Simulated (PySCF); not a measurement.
Gas-phase reaction: Ge(CH3)4 + 2 CO = GeO + C4H8 (isobutene) + C2H4O (ethylene oxide)

Method: PySCF energies plus ideal-gas RRHO corrections (1 bar). † marks an energy on the PBE0/def2-TZVP geometry and frequencies. MP2 freezes the core. All species are closed-shell singlets. B3LYP is the form with VWN-RPA correlation. Ge: all electrons, no relativistic terms. MP2 isn't extrapolated to the basis-set limit.

BLYP/def2-TZVP† gives ΔH°(298 K) = 174 kJ.

### Question
What do B3LYP/def2-TZVP†, ωB97M-V/def2-TZVP†, MP2/def2-SVP† give?

### Answer
B3LYP/def2-TZVP†: 199 kJ; ωB97M-V/def2-TZVP†: 250 kJ; MP2/def2-SVP†: 247 kJ. For scale, ΔH°(298 K) is 174 kJ at this level, 250 kJ at ωB97M-V/def2-TZVP†, and runs from -456 to 356 kJ over the 18 levels computed.
